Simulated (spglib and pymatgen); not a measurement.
SiH8(NF3)2: one structure

Space group P6₃mc (No. 186); a = 5.939 Å, b = 5.939 Å, c = 9.621 Å, α = 90.00°, β = 90.00°, γ = 120.00°

```json
[
 {"atom": "Si", "site": "2b", "symmetry": "3m.", "x": "0.3333", "y": "0.6667", "z": "0.2481"},
 {"atom": "H", "site": "6c", "symmetry": ".m.", "x": "0.1892", "y": "0.0946", "z": "0.0464"},
 {"atom": "H", "site": "6c", "symmetry": ".m.", "x": "0.5722", "y": "0.1444", "z": "0.4047"},
 {"atom": "H", "site": "2a", "symmetry": "3m.", "x": "0.0000", "y": "0.0000", "z": "0.1883"},
 {"atom": "H", "site": "2b", "symmetry": "3m.", "x": "0.6667", "y": "0.3333", "z": "0.2629"},
 {"atom": "N", "site": "2a", "symmetry": "3m.", "x": "0.0000", "y": "0.0000", "z": "0.0813"},
 {"atom": "N", "site": "2b", "symmetry": "3m.", "x": "0.6667", "y": "0.3333", "z": "0.3698"},
 {"atom": "F", "site": "6c", "symmetry": ".m.", "x": "0.1963", "y": "0.3927", "z": "0.3527"},
 {"atom": "F", "site": "6c", "symmetry": ".m.", "x": "0.0596", "y": "0.5298", "z": "0.1461"}
]
```

Primitive lattice vectors (Å):
```
 5.9389   0.0000   0.0000
-2.9695   5.1433   0.0000
 0.0000   0.0000   9.6209
```

### Question
Give the reciprocal lattice vectors (with 2π) and the volume of the Brillouin zone.

### Answer
rows in 1/Å:
```
1.0580  0.6108  0.0000
0.0000  1.2216  0.0000
0.0000  0.0000  0.6531
```

Zone volume 0.8441 Å⁻³.

### Question
Reduce the Γ-centred 5×5×3 Monkhorst–Pack mesh by symmetry and time reversal: how many points are left?

### Answer
10 of 75.

Structure: Materials Project mp-759722, relaxed with DFT. Worked out with spglib and pymatgen to 0.01 Å.
